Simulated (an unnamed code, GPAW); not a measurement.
## Ballistic transport through butane-1,4-dithiol between two Cu chains, from relaxation to T(E)

Wanted: T(E) of butane-1,4-dithiol between two Cu chains at a relaxed geometry in two programs, beside the unrelaxed structure.

Program: GPAW 26.7.0 and the unnamed code. Level of theory: unnamed-code plane waves; relaxation of the junction with the lead ends held, in the first sound run; inputs show where later runs differ. Results are calculated unless marked as measured.

## Step 1: The structure

The cell holds 26 atoms: 12 Cu, 2 S, 8 H and 4 C. Its edges and angles: a = 10.983 Å, b = 9.378 Å, c = 34.207 Å, α = 90.0°, β = 90.0°, γ = 90.0°. Regions: left lead, 6 atoms (6 Cu); channel, 14 atoms (2 S, 8 H and 4 C); right lead, 6 atoms (6 Cu). Vacuum lies along a and b. The structure is stacked along c, and the current runs across the ab planes.

## Step 2: Relaxing the atoms

Transmission follows bond lengths closely, so the atoms between the held lead ends are relaxed first, from a slightly shaken start that lets symmetry break.

input.yaml

```yaml
crystal:
  lattice:
    - [10.983074787, 0.0, 0.0]
    - [0.0, 9.3784094895, 0.0]
    - [0.0, 0.0, 34.2073109798]
  atoms:
    - { symbol: Cu, position: [0.5, 0.5, 0.0336185443] }
    - { symbol: Cu, position: [0.5, 0.5, 0.1008556329] }
    - { symbol: Cu, position: [0.5, 0.5, 0.1680927216] }
    - { symbol: Cu, position: [0.5, 0.5, 0.2353298102] }
    - { symbol: Cu, position: [0.4947417334, 0.4903433672, 0.3035793693] }
    - { symbol: Cu, position: [0.5042687005, 0.5042529089, 0.3694272325] }
    - { symbol: S, position: [0.3570872313, 0.4152197899, 0.4149602094] }
    - { symbol: H, position: [0.3759209615, 0.6224474038, 0.4555946457] }
    - { symbol: C, position: [0.3781549616, 0.5083544495, 0.4593192242] }
    - { symbol: H, position: [0.5705869235, 0.4868288234, 0.4602008202] }
    - { symbol: H, position: [0.2903226471, 0.4813001932, 0.4776896537] }
    - { symbol: C, position: [0.493745812, 0.4597464185, 0.4809762185] }
    - { symbol: H, position: [0.4956589898, 0.3477646201, 0.4838958515] }
    - { symbol: H, position: [0.501184033, 0.6603108279, 0.5150055044] }
    - { symbol: C, position: [0.5129844168, 0.5369348786, 0.5186939267] }
    - { symbol: H, position: [0.7041005809, 0.5152306659, 0.5214349786] }
    - { symbol: H, position: [0.4337052442, 0.5146908594, 0.5411226045] }
    - { symbol: C, position: [0.6265742584, 0.4939585898, 0.5389371388] }
    - { symbol: H, position: [0.6239217667, 0.3786247453, 0.5442478681] }
    - { symbol: S, position: [0.6418580036, 0.582875325, 0.5852266105] }
    - { symbol: Cu, position: [0.5063924913, 0.493793868, 0.6303329922] }
    - { symbol: Cu, position: [0.5027322965, 0.5036388506, 0.6970693579] }
    - { symbol: Cu, position: [0.5, 0.5, 0.7646701898] }
    - { symbol: Cu, position: [0.5, 0.5, 0.8319072784] }
    - { symbol: Cu, position: [0.5, 0.5, 0.8991443671] }
    - { symbol: Cu, position: [0.5, 0.5, 0.9663814557] }
kpoints:
  mp_grid: { grid: [1, 1, 3] }
hamiltonian:
  xc: pbe
scf:
  occupations: { method: fermi_dirac, width: 0.1 }
relax:
  f_tol: 0.03
  max_steps: 80
  constraints: [{ sites: [0, 1, 2, 3, 22, 23, 24, 25] }]
```

The run is started by

```bash
$ dft run input.yaml --threads 4 --pin off --max-ram 8192MiB --backend cpu --events-out ev --progress --plain --runs-dir out
```

Numbers of over 12 decimals in the logs are rounded to 6 here.

Log:

```text
Engine: dft, x86_64-unknown-linux-gnu
Pseudopotentials: kind: paw
Pseudopotential: Cu, paw, valence charge 19, recommended cutoff 420 eV (normal), Cu.paw
Pseudopotential: S, paw, valence charge 6, recommended cutoff 420 eV (normal), S.paw
Pseudopotential: H, paw, valence charge 1, recommended cutoff 420 eV (normal), H.paw
Pseudopotential: C, paw, valence charge 4, recommended cutoff 420 eV (normal), C.paw
Functional definition: PBE
  parameter kappa = 0.804
  parameter beta = 0.066725
  exchange = pbe_x(kappa = kappa, mu = beta*pi^2/3)
  correlation = pbe_c(beta = beta)
Crystal: 26 atoms, lattice volume = 3523.482 Å³
Basis set: ecut = 420 eV, 68869 PW (Γ), exchange–correlation on 150×128×480 points (8 copies of the dense FFT grid, shifted against one another)
Bands: 159, of which v1, the nominal top of the filled ones, is band 132 counted from 1 (131 counted from 0)
Symmetry: 1 space group operations
Space group: P1 (ITA 1), of the structure as read, at distance tolerance 1.5e-4 Å
k-points: 2 of 3 (time reversal used)
Non-local potential: Cu, projectors of the file, l = 0: 3, l = 1: 2, l = 2: 3, l = 3: 1
Non-local potential: S, projectors of the file, l = 0: 2, l = 1: 2, l = 2: 2
Non-local potential: H, projectors of the file, l = 0: 2, l = 1: 1
Non-local potential: C, projectors of the file, l = 0: 2, l = 1: 2, l = 2: 1
PAW form: soft (Blöchl's): semilocal exchange-correlation on the pseudo side does not see the compensation charge
PAW one-centre angular grid: Cu, 590 points (default); XC on 64 Gauss nodes
PAW one-centre angular grid: S, 110 points (default); XC on 64 Gauss nodes
PAW one-centre angular grid: H, 110 points (default); XC on 64 Gauss nodes
PAW one-centre angular grid: C, 110 points (default); XC on 64 Gauss nodes
Initial density: superposition of atomic densities (neutral atoms: chi_scale 0, normalization atom), corrected by the library's trained network
Initial wavefunctions: pseudopotential atomic-orbital guess
Functional: x = pbe(κ = 0.804, μ = 0.219515), c = pbe(β = 0.066725)
SCF iter   1: F=—  HF=-82414.399600 eV  |F-HF|=—  |Δ(HF+E_count)|=         —  Δρ=2.35e-3  dr2=4.40e-1  ethr=1.77e-3  ⟨swp⟩=9.5  Hψ=1395  notcnv=0  defer=16
preconditioner: auto → LDOS  [insulator: Δε(μ)=0.425 eV  Ē_g=5.987 eV  σ=0.100 eV  W_gap=0.60  n_scr=324 (ndim 8)  ℏωp=8.1 eV  f_vac=0.814  D(μ)=16.98/eV (n_scr^D=54)  ε∞_Penn≈2.8  β→1.0]
SCF iter   2: F=—  HF=-82414.380375 eV  |F-HF|=—  |Δ(HF+E_count)|=   1.92e-2  Δρ=1.00e-3  dr2=5.40e-2  ethr=1.67e-4  ⟨swp⟩=2.0  Hψ=556  notcnv=0  defer=30
SCF iter   3: F=—  HF=-82414.394742 eV  |F-HF|=—  |Δ(HF+E_count)|=   1.44e-2  Δρ=1.89e-3  dr2=9.40e-2  ethr=2.05e-5  ⟨swp⟩=2.0  Hψ=576  notcnv=0  defer=30
SCF iter   4: F=—  HF=-82414.383098 eV  |F-HF|=—  |Δ(HF+E_count)|=   1.16e-2  Δρ=6.95e-4  dr2=1.86e-2  ethr=2.05e-5  ⟨swp⟩=2.0  Hψ=408  notcnv=0  defer=30
SCF iter   5: F=—  HF=-82414.383546 eV  |F-HF|=—  |Δ(HF+E_count)|=   4.48e-4  Δρ=6.56e-4  dr2=1.21e-2  ethr=7.05e-6  ⟨swp⟩=2.0  Hψ=480  notcnv=0  defer=30
SCF iter   6: F=—  HF=-82414.384004 eV  |F-HF|=—  |Δ(HF+E_count)|=   4.58e-4  Δρ=2.30e-4  dr2=1.87e-3  ethr=4.59e-6  ⟨swp⟩=2.0  Hψ=398  notcnv=0  defer=30
SCF iter   7: F=—  HF=-82414.384593 eV  |F-HF|=—  |Δ(HF+E_count)|=   5.89e-4  Δρ=9.29e-5  dr2=3.23e-4  ethr=7.08e-7  ⟨swp⟩=2.0  Hψ=438  notcnv=0  defer=30
SCF iter   8: F=—  HF=-82414.385249 eV  |F-HF|=—  |Δ(HF+E_count)|=   6.56e-4  Δρ=6.55e-5  dr2=1.65e-4  ethr=1.23e-7  ⟨swp⟩=2.0  Hψ=404  notcnv=0  defer=30
SCF iter   9: F=—  HF=-82414.385350 eV  |F-HF|=—  |Δ(HF+E_count)|=   1.01e-4  Δρ=3.19e-5  dr2=4.21e-5  ethr=6.25e-8  ⟨swp⟩=2.0  Hψ=371  notcnv=0  defer=30
SCF iter  10: F=-82414.385397 eV  HF=-82414.385382 eV  |F-HF|=1.49e-5  |Δ(HF+E_count)|=   3.17e-5  Δρ=1.83e-5  dr2=1.86e-5  ethr=8.52e-9  ⟨swp⟩=4.0  Hψ=982  notcnv=0
SCF 1 converged in 10 iterations: F = -82414.385397 eV  dr2 = 1.86e-5
  greatest PAW one-centre occupation: 1.000 electrons in one spin orbital (limit 2), on the Cu atom at site 22 (counted from 0), in its partial waves of l = 0
relax step   1: F+E_penalty+E_count = -82414.38539671 eV  Δ(F+E_penalty+E_count) = +0.000e0 eV  max|allowed force component| = 2.787e0 eV/Å  Δτ_max = 0.0000 Å  (10 SCF iters, dr2 threshold 2.25e-5 eV, accepted)
Initial density: handed on by an earlier stage of this run
Initial wavefunctions: those handed on with the density
iter 1 solved again at ethr=3.68e-4 eV; its pass at ethr=3.10e-3 eV (dr2=9.71e-1 eV) is discarded
SCF iter   1: F=—  HF=-82415.298402 eV  |F-HF|=—  |Δ(HF+E_count)|=         —  Δρ=6.10e-3  dr2=9.71e-1  ethr=3.68e-4  ⟨swp⟩=1.0  Hψ=1273  notcnv=0  defer=30
preconditioner: auto → LDOS  [insulator: Δε(μ)=0.446 eV  Ē_g=5.998 eV  σ=0.100 eV  W_gap=0.56  n_scr=324 (ndim 8)  ℏωp=8.1 eV  f_vac=0.816  D(μ)=15.83/eV (n_scr^D=48)  ε∞_Penn≈2.8  β→1.0]
SCF iter   2: F=—  HF=-82415.175172 eV  |F-HF|=—  |Δ(HF+E_count)|=   1.23e-1  Δρ=2.54e-3  dr2=2.58e-1  ethr=3.68e-4  ⟨swp⟩=3.0  Hψ=482  notcnv=0  defer=30
SCF iter   3: F=—  HF=-82415.198254 eV  |F-HF|=—  |Δ(HF+E_count)|=   2.31e-2  Δρ=3.93e-3  dr2=3.97e-1  ethr=9.76e-5  ⟨swp⟩=2.0  Hψ=652  notcnv=0  defer=30
SCF iter   4: F=—  HF=-82415.157958 eV  |F-HF|=—  |Δ(HF+E_count)|=   4.03e-2  Δρ=1.20e-3  dr2=4.99e-2  ethr=9.76e-5  ⟨swp⟩=2.0  Hψ=412  notcnv=0  defer=30
SCF iter   5: F=—  HF=-82415.162704 eV  |F-HF|=—  |Δ(HF+E_count)|=   4.75e-3  Δρ=6.35e-4  dr2=1.36e-2  ethr=1.89e-5  ⟨swp⟩=2.0  Hψ=341  notcnv=0  defer=30
SCF iter   6: F=—  HF=-82415.168773 eV  |F-HF|=—  |Δ(HF+E_count)|=   6.07e-3  Δρ=5.08e-4  dr2=8.51e-3  ethr=5.17e-6  ⟨swp⟩=2.0  Hψ=336  notcnv=0  defer=30
SCF iter   7: F=—  HF=-82415.171414 eV  |F-HF|=—  |Δ(HF+E_count)|=   2.64e-3  Δρ=2.22e-4  dr2=1.90e-3  ethr=3.22e-6  ⟨swp⟩=2.0  Hψ=419  notcnv=0  defer=30
SCF iter   8: F=—  HF=-82415.171156 eV  |F-HF|=—  |Δ(HF+E_count)|=   2.58e-4  Δρ=5.25e-5  dr2=1.13e-4  ethr=7.20e-7  ⟨swp⟩=3.0  Hψ=440  notcnv=0  defer=30
SCF iter   9: F=—  HF=-82415.171635 eV  |F-HF|=—  |Δ(HF+E_count)|=   4.80e-4  Δρ=2.70e-5  dr2=2.70e-5  ethr=4.26e-8  ⟨swp⟩=2.0  Hψ=432  notcnv=0  defer=30
SCF iter  10: F=—  HF=-82415.171863 eV  |F-HF|=—  |Δ(HF+E_count)|=   2.27e-4  Δρ=2.01e-5  dr2=1.52e-5  ethr=1.02e-8  ⟨swp⟩=3.0  Hψ=760  notcnv=0
SCF iter  11: F=-82415.171887 eV  HF=-82415.171882 eV  |F-HF|=5.80e-6  |Δ(HF+E_count)|=   1.89e-5  Δρ=9.80e-6  dr2=4.45e-6  ethr=5.76e-9  ⟨swp⟩=1.0  Hψ=702  notcnv=0
SCF 2 converged in 11 iterations: F = -82415.171887 eV  dr2 = 4.45e-6
[...]
relax step  13: F+E_penalty+E_count = -82416.14212245 eV  Δ(F+E_penalty+E_count) = -3.786e-2 eV  max|allowed force component| = 1.831e-1 eV/Å  Δτ_max = 0.1947 Å  (8 SCF iters, dr2 threshold 3.06e-5 eV, accepted)
relax step  14: F+E_penalty+E_count = -82416.17051333 eV  Δ(F+E_penalty+E_count) = -2.839e-2 eV  max|allowed force component| = 1.393e-1 eV/Å  Δτ_max = 0.1947 Å  (8 SCF iters, dr2 threshold 3.23e-5 eV, accepted)
relax step  15: F+E_penalty+E_count = -82416.19387244 eV  Δ(F+E_penalty+E_count) = -2.336e-2 eV  max|allowed force component| = 1.797e-1 eV/Å  Δτ_max = 0.1987 Å  (9 SCF iters, dr2 threshold 1.12e-5 eV, accepted)
relax step  16: F+E_penalty+E_count = -82416.20744053 eV  Δ(F+E_penalty+E_count) = -1.357e-2 eV  max|allowed force component| = 2.160e-1 eV/Å  Δτ_max = 0.1950 Å  (9 SCF iters, dr2 threshold 1.87e-5 eV, accepted)
relax step  17: F+E_penalty+E_count = -82416.21632300 eV  Δ(F+E_penalty+E_count) = -8.882e-3 eV  max|allowed force component| = 1.411e-1 eV/Å  Δτ_max = 0.0578 Å  (6 SCF iters, dr2 threshold 4.66e-5 eV, accepted)
relax step  18: F+E_penalty+E_count = -82416.22532876 eV  Δ(F+E_penalty+E_count) = -9.006e-3 eV  max|allowed force component| = 5.160e-2 eV/Å  Δτ_max = 0.0996 Å  (8 SCF iters, dr2 threshold 8.49e-6 eV, accepted)
relax step  19: F+E_penalty+E_count = -82416.22799419 eV  Δ(F+E_penalty+E_count) = -2.665e-3 eV  max|allowed force component| = 2.089e-2 eV/Å  Δτ_max = 0.1012 Å  (12 SCF iters, accepted)
relax step  20: F+E_penalty+E_count = -82416.22880500 eV  Δ(F+E_penalty+E_count) = -8.108e-4 eV  max|allowed force component| = 2.249e-2 eV/Å  Δτ_max = 0.0851 Å  (10 SCF iters, accepted)
SCF iter   1: F=—  HF=-82416.232644 eV  |F-HF|=—  |Δ(HF+E_count)|=         —  Δρ=7.81e-4  dr2=1.08e-2  ethr=3.95e-5  ⟨swp⟩=3.0  Hψ=596  notcnv=0  defer=28
preconditioner: auto → LDOS  [metal: Δε(μ)=0.017 eV  Ē_g=5.947 eV  σ=0.100 eV  W_gap=0.04  n_scr=324 (ndim 8)  ℏωp=8.1 eV  f_vac=0.817  D(μ)=14.04/eV (n_scr^D=32)  β→1.0]
SCF iter   2: F=—  HF=-82416.230228 eV  |F-HF|=—  |Δ(HF+E_count)|=   2.42e-3  Δρ=2.92e-4  dr2=3.93e-3  ethr=4.09e-6  ⟨swp⟩=2.0  Hψ=600  notcnv=0  defer=28
SCF iter   3: F=—  HF=-82416.229361 eV  |F-HF|=—  |Δ(HF+E_count)|=   8.67e-4  Δρ=2.04e-4  dr2=1.01e-3  ethr=1.49e-6  ⟨swp⟩=2.0  Hψ=552  notcnv=0  defer=28
SCF iter   4: F=—  HF=-82416.229215 eV  |F-HF|=—  |Δ(HF+E_count)|=   1.46e-4  Δρ=7.26e-5  dr2=1.28e-4  ethr=3.83e-7  ⟨swp⟩=2.0  Hψ=552  notcnv=0  defer=28
SCF iter   5: F=—  HF=-82416.229159 eV  |F-HF|=—  |Δ(HF+E_count)|=   5.63e-5  Δρ=1.39e-5  dr2=7.32e-6  ethr=4.85e-8  ⟨swp⟩=2.0  Hψ=446  notcnv=0  defer=28
SCF iter   6: F=—  HF=-82416.229087 eV  |F-HF|=—  |Δ(HF+E_count)|=   7.20e-5  Δρ=9.11e-6  dr2=2.79e-6  ethr=2.77e-9  ⟨swp⟩=2.0  Hψ=452  notcnv=0  defer=28
SCF iter   7: F=—  HF=-82416.229090 eV  |F-HF|=—  |Δ(HF+E_count)|=   3.34e-6  Δρ=6.07e-6  dr2=1.66e-6  ethr=1.06e-9  ⟨swp⟩=2.0  Hψ=424  notcnv=0  defer=28
SCF iter   8: F=—  HF=-82416.229092 eV  |F-HF|=—  |Δ(HF+E_count)|=   1.50e-6  Δρ=5.44e-6  dr2=1.04e-6  ethr=6.30e-10  ⟨swp⟩=1.0  Hψ=290  notcnv=0  defer=28
SCF iter   9: F=—  HF=-82416.229093 eV  |F-HF|=—  |Δ(HF+E_count)|=   1.10e-6  Δρ=2.92e-6  dr2=3.34e-7  ethr=3.94e-10  ⟨swp⟩=2.0  Hψ=370  notcnv=0  defer=28
SCF iter  10: F=-82416.229093 eV  HF=-82416.229093 eV  |F-HF|=1.39e-7  |Δ(HF+E_count)|=   4.33e-7  Δρ=1.42e-6  dr2=6.83e-8  ethr=3.79e-11  ⟨swp⟩=3.0  Hψ=1121  notcnv=0
SCF 21 converged in 10 iterations: F = -82416.229093 eV  dr2 = 6.83e-8
relax step  21: F+E_penalty+E_count = -82416.22909350 eV  Δ(F+E_penalty+E_count) = -2.885e-4 eV  max|allowed force component| = 1.474e-2 eV/Å  Δτ_max = 0.0387 Å  (10 SCF iters, accepted)
SCF converged after 10 iterations
Free energy (F): -82416.229093 eV
Harris-Foulkes:  -82416.229093 eV  (|F-HF|=1.39e-7)
Internal energy: -82415.715239 eV  (E = F + TS)
E sigma→0 (E₀):  -82415.972166 eV
Entropy (-TS):   -0.513855 eV (-19.764 meV/atom)
Fermi energy:    -3.922488 eV
--- Per-component energies (eV) ---
  E_band       = -9007.511471
  E_kinetic    = 4282.471125
  E_local      = -134082.825083  (includes V_loc(G=0)·N_el)
  E_nonlocal   = 4969.796687
  E_hartree    = 61657.816541
  E_xc         = -1490.559252
  E_vxc        = -1832.757279  (∫ρ·V_xc dr)
  E_paw        = -21661.954534  (= ΣΔE_a)
  E_vpaw       = -5659.849037  (= ΣTr[D̂ρ^β])
  E_aug_tail   = -0.007598  (compensation charges beyond the density's cutoff)
  E_ewald      = 3909.546875
  E_smearing   = -0.513855  (= −TS)
  E_closure    = 0.000000  (closes the sum)
  Σ components = -82416.229093   (vs F -82416.229093, Δ=0.00e0)
--- Forces (eV/Å), atoms counted from 1 ---
  atom   1  Cu     0.01673633     0.00637225     0.02413765
  atom   2  Cu     0.02406690     0.01041588    -0.02091573
  atom   3  Cu    -0.12250386    -0.04591626     0.01662697
  atom   4  Cu     0.09182442     0.03400095     0.34533052
  atom   5  Cu     0.01376889     0.00335883    -0.00679338
  atom   6  Cu     0.00170658    -0.00716504    -0.00852355
  atom   7  S     -0.00590370     0.00777268    -0.00698087
  atom   8  H     -0.00197227    -0.00582008     0.00038388
  atom   9  C     -0.00232387    -0.00110153     0.01174818
  atom  10  H     -0.00762852     0.00039293    -0.00223482
  atom  11  H      0.00517309    -0.00244063     0.00152368
  atom  12  C      0.00254793     0.00180390    -0.00343602
  atom  13  H      0.00092197     0.00790994     0.00043039
  atom  14  H     -0.00083239    -0.00801477    -0.00041040
  atom  15  C     -0.00289519    -0.00165751     0.00348785
  atom  16  H     -0.00506269     0.00268160    -0.00122849
  atom  17  H      0.00771699    -0.00025774     0.00210656
  atom  18  C      0.00210157     0.00060076    -0.01110289
  atom  19  H      0.00201003     0.00584530    -0.00042359
  atom  20  S      0.00550186    -0.00754624     0.00687997
  atom  21  Cu     0.00018206     0.00752365     0.00832428
  atom  22  Cu    -0.01474253    -0.00356031     0.00573811
  atom  23  Cu    -0.09216948    -0.03399943    -0.34498660
  atom  24  Cu     0.12266380     0.04546972    -0.01642063
  atom  25  Cu    -0.02413198    -0.01035505     0.02085412
  atom  26  Cu    -0.01675219    -0.00631230    -0.02411706
  max |Σ_I F_I| component: 3.75e-6 eV/Å
--- Relaxed structure (21 steps of the walk, 21 accepted, 0 SCFs on fresh bases) ---
  F+E_penalty+E_count = -82416.22909350 eV   max|allowed force component| = 1.474e-2 eV/Å
  atoms:
    - { symbol: Cu, position: [0.5, 0.5, 0.0336185443] }
    - { symbol: Cu, position: [0.5, 0.5, 0.1008556329] }
    - { symbol: Cu, position: [0.5, 0.5, 0.1680927216] }
    - { symbol: Cu, position: [0.5, 0.5, 0.235330] }
    - { symbol: Cu, position: [0.387506, 0.446271, 0.290318] }
    - { symbol: Cu, position: [0.504000, 0.472730, 0.346411] }
    - { symbol: S, position: [0.541332, 0.396909, 0.403476] }
    - { symbol: H, position: [0.527494, 0.622145, 0.438803] }
    - { symbol: C, position: [0.486899, 0.516114, 0.442750] }
    - { symbol: H, position: [0.620838, 0.439540, 0.484120] }
    - { symbol: H, position: [0.387622, 0.526876, 0.440102] }
    - { symbol: C, position: [0.521316, 0.453152, 0.482773] }
    - { symbol: H, position: [0.481753, 0.345644, 0.485302] }
    - { symbol: H, position: [0.518163, 0.653885, 0.514752] }
    - { symbol: C, position: [0.478604, 0.546375, 0.517282] }
    - { symbol: H, position: [0.612300, 0.472594, 0.559944] }
    - { symbol: H, position: [0.379081, 0.559983, 0.515938] }
    - { symbol: C, position: [0.513026, 0.483418, 0.557305] }
    - { symbol: H, position: [0.472386, 0.377415, 0.561261] }
    - { symbol: S, position: [0.458680, 0.602689, 0.596578] }
    - { symbol: Cu, position: [0.495896, 0.526897, 0.653654] }
    - { symbol: Cu, position: [0.612669, 0.553278, 0.709694] }
    - { symbol: Cu, position: [0.5, 0.5, 0.7646701898] }
    - { symbol: Cu, position: [0.5, 0.5, 0.8319072784] }
    - { symbol: Cu, position: [0.5, 0.5, 0.8991443671] }
    - { symbol: Cu, position: [0.5, 0.5, 0.9663814557] }
```

Run time: 5.1 min. Hardware: 4 threads of Intel Xeon 6975P-C (Granite Rapids), shared host; peak memory 4.7 GiB; 19 min of CPU time.

The steps of the relaxation:

| step | energy less that of the first step (eV) | largest force component (eV/Å) |
| --- | --- | --- |
| 1 | 0.0000 | 2.7870 |
| 2 | -0.7865 | 1.2574 |
| 3 | -1.0197 | 0.6443 |
| 4 | -1.1638 | 0.1905 |
| 5 | -1.2450 | 0.1598 |
| 6 | -1.3229 | 0.1497 |
| 7 | -1.4053 | 0.1843 |
| 8 | -1.4879 | 0.1898 |
| 9 | -1.5709 | 0.1268 |
| 10 | -1.6314 | 0.1180 |
| 11 | -1.6786 | 0.1818 |
| 12 | -1.7189 | 0.1784 |
| 13 | -1.7567 | 0.1831 |
| 14 | -1.7851 | 0.1393 |
| 15 | -1.8085 | 0.1797 |
| 16 | -1.8220 | 0.2160 |
| 17 | -1.8309 | 0.1411 |
| 18 | -1.8399 | 0.0516 |
| 19 | -1.8426 | 0.0209 |
| 20 | -1.8434 | 0.0225 |
| 21 | -1.8437 | 0.0147 |

The atoms that moved most (Å):

| atom | dx | dy | dz | length |
| --- | --- | --- | --- | --- |
| S7 | 2.024 | -0.172 | -0.393 | 2.068 |
| S20 | -2.012 | 0.186 | 0.388 | 2.057 |
| H19 | -1.664 | -0.011 | 0.582 | 1.763 |
| H8 | 1.665 | -0.003 | -0.574 | 1.761 |
| H11 | 1.069 | 0.427 | -1.286 | 1.726 |
| H16 | -1.008 | -0.400 | 1.317 | 1.706 |
| C18 | -1.247 | -0.099 | 0.628 | 1.400 |
| Cu22 | 1.207 | 0.466 | 0.432 | 1.364 |

This step gave:

| Property | Result |
| --- | --- |
| free energy | -82416.2291 eV |
| smearing term TS | 0.5139 eV |
| symmetry operations | 1 |

The relaxation lowered the energy of the cell by 1.84 eV.

[end of part 1 of 4]

[Logs are printed without paths, hosts, clocks, repeated set-up lines and the standing remarks that a program may print on its own settings, such as how far it seeks lower states.]

[Hosts, paths, dates, database ids (printed as entryN), source tags and the programs' standing remarks are cut or masked in the printed files.]
